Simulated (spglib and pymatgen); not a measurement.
This cell was written in a non-standard basis with a shifted origin.

```yaml
crystal:
  lattice:
    - [-0.88615, 1.69761, 6.89245]
    - [-3.66311, 2.40299, 3.54193]
    - [0.62029, -8.77987, -2.36251]
  atoms:
    - { symbol: Pd, position: [0.27859, 0.69455, 0.73785] }
    - { symbol: Pd, position: [0.77859, 0.98687, 0.82005] }
    - { symbol: Pd, position: [0.27859, 0.40467, 0.23785] }
    - { symbol: Pd, position: [0.77859, 0.27675, 0.32005] }
    - { symbol: Yb, position: [0.27859, 0.77569, 0.09894] }
    - { symbol: Yb, position: [0.77859, 0.63571, 0.95896] }
    - { symbol: Yb, position: [0.77859, 0.90573, 0.45896] }
    - { symbol: Yb, position: [0.27859, 0.04571, 0.59894] }
```

Determine the space group and list the independent atoms.

Orthorhombic, point group mmm, Pearson symbol oP8; the primitive cell holds 8 atoms. Sites, in one of the equivalent choices of origin:

Space group Pnma (No. 62); a = 7.1634 Å, b = 4.4085 Å, c = 5.6337 Å, α = 90.00°, β = 90.00°, γ = 90.00°

```tsv
atom	site	symmetry	x	y	z
Yb	4c	.m.	0.1800	0.2500	0.1350
Pd	4c	.m.	0.0411	0.2500	0.6449
```

Structure: Materials Project mp-1079587, relaxed with DFT. Worked out with spglib and pymatgen to 0.01 Å.
